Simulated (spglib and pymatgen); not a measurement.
**Ti$_{7}$O$_{13}$ structure problem**

Space group P-1 (No. 2); a = 5.549 Å, b = 7.129 Å, c = 11.328 Å, α = 83.81°, β = 89.27°, γ = 71.55°

```json
[
 {"atom": "Ti", "site": "2i", "symmetry": "1", "x": "0.2111", "y": "0.2881", "z": "0.5520"},
 {"atom": "Ti", "site": "2i", "symmetry": "1", "x": "0.2110", "y": "0.9860", "z": "0.2945"},
 {"atom": "Ti", "site": "2i", "symmetry": "1", "x": "0.6121", "y": "0.2363", "z": "0.1443"},
 {"atom": "Ti", "site": "2i", "symmetry": "1", "x": "0.7960", "y": "0.2110", "z": "0.4419"},
 {"atom": "Ti", "site": "2i", "symmetry": "1", "x": "0.2129", "y": "0.4886", "z": "0.2922"},
 {"atom": "Ti", "site": "1a", "symmetry": "-1", "x": "0.0000", "y": "0.0000", "z": "0.0000"},
 {"atom": "Ti", "site": "2i", "symmetry": "1", "x": "0.6053", "y": "0.7400", "z": "0.1478"},
 {"atom": "Ti", "site": "1c", "symmetry": "-1", "x": "0.0000", "y": "0.5000", "z": "0.0000"},
 {"atom": "O", "site": "2i", "symmetry": "1", "x": "0.3206", "y": "0.7118", "z": "0.2494"},
 {"atom": "O", "site": "2i", "symmetry": "1", "x": "0.5718", "y": "0.3141", "z": "0.3157"},
 {"atom": "O", "site": "2i", "symmetry": "1", "x": "0.0574", "y": "0.0709", "z": "0.5916"},
 {"atom": "O", "site": "2i", "symmetry": "1", "x": "0.1494", "y": "0.3675", "z": "0.7057"},
 {"atom": "O", "site": "2i", "symmetry": "1", "x": "0.5023", "y": "0.0043", "z": "0.2051"},
 {"atom": "O", "site": "2i", "symmetry": "1", "x": "0.3659", "y": "0.8315", "z": "0.0144"},
 {"atom": "O", "site": "2i", "symmetry": "1", "x": "0.7186", "y": "0.4721", "z": "0.1001"},
 {"atom": "O", "site": "2i", "symmetry": "1", "x": "0.2423", "y": "0.4032", "z": "0.1403"},
 {"atom": "O", "site": "2i", "symmetry": "1", "x": "0.5545", "y": "0.1553", "z": "0.5560"},
 {"atom": "O", "site": "2i", "symmetry": "1", "x": "0.1123", "y": "0.2331", "z": "0.9482"},
 {"atom": "O", "site": "2i", "symmetry": "1", "x": "0.1993", "y": "0.5504", "z": "0.4720"},
 {"atom": "O", "site": "2i", "symmetry": "1", "x": "0.9673", "y": "0.0764", "z": "0.1681"},
 {"atom": "O", "site": "2i", "symmetry": "1", "x": "0.1279", "y": "0.2395", "z": "0.3777"}
]
```

Primitive lattice vectors (Å):
```
 5.5489   0.0000   0.0000
 2.2561   6.7626   0.0000
 0.1443   1.2385  11.2591
```

Q: Give the reciprocal lattice vectors (with 2π) and the volume of the Brillouin zone.

A: rows in 1/Å:
```
 1.1323  -0.3778   0.0270
 0.0000   0.9291  -0.1022
 0.0000   0.0000   0.5581
```

Zone volume 0.5871 Å⁻³.

Q: Reduce the Γ-centred 4×4×2 Monkhorst–Pack mesh by symmetry and time reversal: how many points are left?

A: 20 of 32.

Structure: Materials Project mp-556724, relaxed with DFT. Worked out with spglib and pymatgen to 0.01 Å.
